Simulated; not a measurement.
**Pairs of forms**

Each row is the first form less the second, per atom. Values in meV/atom.

Computed with an electronic-structure code (plane waves, PAW), the program's default PAW set, cutoff 420 eV, 500 eV for r2SCAN. The structures are at rest with PBE; other levels are single points on them. Neutral cells; Fermi-Dirac smearing of at most 0.05 eV in the solids, energies taken to zero width. The lattices are those relaxed with PBE, so at other levels the solids can be strained, which adds to the spread. Larger cells are relaxed from a start prepared with the learned potential CHGNet, on a coarser mesh till forces fall under 0.03 eV/Å, which some starts already meet. A dispersion term (D3(BJ), or D4 for r2SCAN) was computed beside these levels and is taken off wherever the name lacks it. The PAW files were made for PBE and serve at the other functionals too. Space groups of crystals are read within 0.01 Å. No zero-point or thermal terms. No structure search was made; lower ones may exist. The runs are scalar-relativistic, without spin-orbit coupling. For some rows: no phonons were computed, so the higher form may be unstable once its symmetry is let go. † marks rows with a model cell or a structure that isn't matched here to a measured phase.

```json
[
 {"system": "GaP (P6₃/mmc) less GaP (wurtzite) †", "PBE": "355", "r2SCAN": "403", "PBEsol": "353", "RPBE": "352", "LDA": "363"},
 {"system": "TaN (Pm-3m) less TaN (P-6m2) †", "PBE": "436", "r2SCAN": "502", "PBEsol": "508", "RPBE": "401", "LDA": "541"},
 {"system": "B (P6/mmm) less B (R-3m) †", "PBE": "578", "r2SCAN": "616", "PBEsol": "577", "RPBE": "570", "LDA": "593"},
 {"system": "PbO2 (Pbcn) less PbO2 (rutile) †", "PBE": "6", "r2SCAN": "2", "PBEsol": "1", "RPBE": "11", "LDA": "-3"},
 {"system": "BeTe (rock salt) less BeTe (wurtzite) †", "PBE": "509", "r2SCAN": "583", "PBEsol": "444", "RPBE": "531", "LDA": "460"},
 {"system": "TaN (rock salt) less TaN (P-6m2) †", "PBE": "307", "r2SCAN": "376", "PBEsol": "294", "RPBE": "314", "LDA": "286"},
 {"system": "AgO (P2₁/c) less AgO (Cccm) †", "PBE": "29", "r2SCAN": "1", "PBEsol": "21", "RPBE": "33", "LDA": "22"},
 {"system": "BaZrSe3 (P6₃/mmc) less BaZrSe3 (Pnma) †", "PBE": "36", "r2SCAN": "48", "PBEsol": "39", "RPBE": "28", "LDA": "51"},
 {"system": "TaN (P-62m) less TaN (rock salt)", "PBE": "-337", "r2SCAN": "-397", "PBEsol": "-303", "RPBE": "-352", "LDA": "-289"},
 {"system": "CsC20 (Pm-3n) less CsC20 (Fm-3) †", "PBE": "-1", "r2SCAN": "-1", "PBEsol": "-1", "RPBE": "-2", "LDA": "-1"}
]
```

What the rows show:
- r2SCAN less PBE: mean 22, median 25, from -60 to 75 meV/atom.
- PBEsol less PBE: mean 2, median -1, from -65 to 72 meV/atom.
- RPBE less PBE: mean -3, median -1, from -35 to 23 meV/atom.
- LDA less PBE: mean 11, median 4, from -49 to 105 meV/atom.

The ten rows are a draw from the systems computed at all these levels, not a survey.

The program is a first-principles code.
